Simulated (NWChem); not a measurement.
A series in which one site is exchanged, each optimised at PBE0/def2-SVP with NWChem, gas phase unless a solvent is named. All stand in one matching conformer (torsions within 35°), which need not be the lowest. For some, no frequency run checked for a minimum. def2 effective core potentials on In; no spin-orbit coupling.

A: [Ga]([Cl])([OH])[CH3] (CH$_{4}$ClGaO; site = Ga)
B: [CH3][Al]([OH])[Cl] (CH4AlClO; site = Al)
C: [CH3][In]([OH])[Cl] (CH₄ClInO; site = In)
D: ClB(O)C (CH$_{4}$BClO; site = B)

Task: Rank them by orbital gap (eV), PBE0/def2-SVP, lowest first.

Result: C (7.03), A (8.06), B (8.55), D (9.15)
